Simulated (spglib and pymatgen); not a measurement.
Space group P-4m2 (No. 115); a = 4.3038 Å, b = 4.3038 Å, c = 9.2853 Å, α = 90.00°, β = 90.00°, γ = 90.00°

| atom | site | symmetry | x | y | z |
|---|---|---|---|---|---|
| Ho | 2g | 2mm. | 0.5000 | 0.0000 | 0.2346 |
| Ni | 1b | -4m2 | 0.5000 | 0.5000 | 0.0000 |
| Sb | 1c | -4m2 | 0.5000 | 0.5000 | 0.5000 |
| Sb | 1d | -4m2 | 0.0000 | 0.0000 | 0.5000 |
| Sb | 2g | 2mm. | 0.0000 | 0.5000 | 0.1292 |

Task: Generate every atomic position in the conventional cell.

Result: 7 atoms, in fractional coordinates:

```json
[
 {"atom": "Ho", "x": "0.0000", "y": "0.5000", "z": "0.7654"},
 {"atom": "Ho", "x": "0.5000", "y": "0.0000", "z": "0.2346"},
 {"atom": "Ni", "x": "0.5000", "y": "0.5000", "z": "0.0000"},
 {"atom": "Sb", "x": "0.5000", "y": "0.5000", "z": "0.5000"},
 {"atom": "Sb", "x": "0.0000", "y": "0.0000", "z": "0.5000"},
 {"atom": "Sb", "x": "0.0000", "y": "0.5000", "z": "0.1292"},
 {"atom": "Sb", "x": "0.5000", "y": "0.0000", "z": "0.8708"}
]
```

The structure is the DFT-relaxed one (GGA, GGA+U or r2SCAN) of Materials Project entry mp-1223952. By spglib and pymatgen, symprec 0.01 Å.
